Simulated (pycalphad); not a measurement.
All values are pycalphad results on the COST 507 light-alloy database (1999) (1 atm), not direct measurements. The database dates from 1999; later assessments differ in places, in temperatures and in the compounds included. Phase fractions are per mole of atoms.

Question: Give the equilibrium state of Sn-81.8Zr (wt.%) at 807 °C.

Answer: 
```
T = 1080.00 K, P = 101325 Pa, N = 1 mol of atoms
G = -97645 J/mol, H = -11676 J/mol, S = 79.60 J/(mol K)  (SER reference)
chemical potentials (J/mol): Sn -319266, Zr -59757
phase             fraction      x(Sn)      x(Zr)
SNZR4               0.6851     0.2000     0.8000
HCP_A3              0.3149     0.0285     0.9715
```

Question: Give the equilibrium state of Sn-81.8Zr (wt.%) at 1487 °C.

Answer: BCC_A2, fraction 0.962, with 82.9 Zr wt.%; SN3ZR5, fraction 0.038, with 56.2 Zr wt.%.

Database names, with the compositions (at.%) that they take in these runs: SN3ZR5: Zr 62 Sn 38; SNZR4: Zr 80 Sn 20. BCC_A2 is bcc; HCP_A3 is hcp.
